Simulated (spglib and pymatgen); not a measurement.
Simulated powder pattern, Co Kα, λ = 1.79026 Å (kinematic, ideal powder, no thermal factors, no anomalous dispersion; the 14 strongest lines at most, above 1 %, up to 2θ = 90°):

```tsv
2θ (°)	I/Imax (%)
21.50	5.5
31.98	2.4
37.70	1.7
43.82	24
47.83	26
50.25	100
53.01	1.2
62.45	1.0
64.50	3.1
66.87	15
73.06	1.0
80.52	18
```

### Question
Pick the candidate that matches the pattern.
A. TaRe, Cmmm (No. 65), a = 3.1927 Å, b = 4.5786 Å, c = 4.4441 Å, α = β = γ = 90.00°
B. GePd2, P-62m (No. 189), a = b = 6.6931 Å, c = 3.4979 Å, α = β = 90.00°, γ = 120.00°
C. VRe, Cmmm (No. 65), a = 3.0297 Å, b = 4.3733 Å, c = 4.2306 Å, α = β = γ = 90.00°
D. Re3Pd, P6₃/mmc (No. 194), a = b = 5.5403 Å, c = 4.4160 Å, α = β = 90.00°, γ = 120.00°

### Answer
D, Re3Pd, P6₃/mmc (No. 194), a = b = 5.5403 Å, c = 4.4160 Å, α = β = 90.00°, γ = 120.00°

Other candidates: TaRe, DFT-relaxed, Materials Project mp-1217894; GePd2, DFT-relaxed, Materials Project mp-423; VRe, DFT-relaxed, Materials Project mp-1216229.

Coordinates from mp-862586 of the Materials Project (computed, not measured). Worked out with spglib and pymatgen to 0.01 Å.
